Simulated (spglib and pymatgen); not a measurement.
Ti(FeGe)6 structure problem

A powder of Ti(FeGe)$_{6}$ is hexagonal.

Simulated powder pattern, Cu Kα1, λ = 1.54056 Å (kinematic, ideal powder, no thermal factors, no anomalous dispersion; the 18 strongest lines at most, above 1 %, up to 2θ = 90°):

```tsv
2θ (°)	I/Imax (%)
20.39	8.9
33.37	5.8
35.71	60
39.42	25
41.46	43
42.37	80
45.01	27
47.46	100
49.67	13
49.88	30
54.23	8.4
64.15	11
66.64	10
68.73	18
74.43	17
75.63	30
81.21	27
84.83	5.3
```

Assign Miller indices and find the cell.

Centring P, a = b = 5.025 Å, c = 8.050 Å, α = β = 90.00°, γ = 120.00°. Lines: 20.39° (1 0 -1 0), 33.37° (0003), 35.71° (1 1 -2 0), 39.42° (1 0 -1 3), 41.46° (2 0 -2 0), 42.37° (1 1 -2 2), 45.01° (0004), 47.46° (2 0 -2 2), 49.67° (1 1 -2 3), 49.88° (1 0 -1 4), 54.23° (2 0 -2 3), 64.15° (3 0 -3 0), 66.64° (2 1 -3 3), 68.73° (3 0 -3 2), 74.43° (2 1 -3 4), 75.63° (2 2 -4 0), 81.21° (1 1 -2 6), 84.83° (2 0 -2 6). The structure behind the pattern has space group P6/mmm (No. 191); the lines alone need not fix it.

Structure: Materials Project mp-22130, relaxed with DFT. By spglib and pymatgen, symprec 0.01 Å.
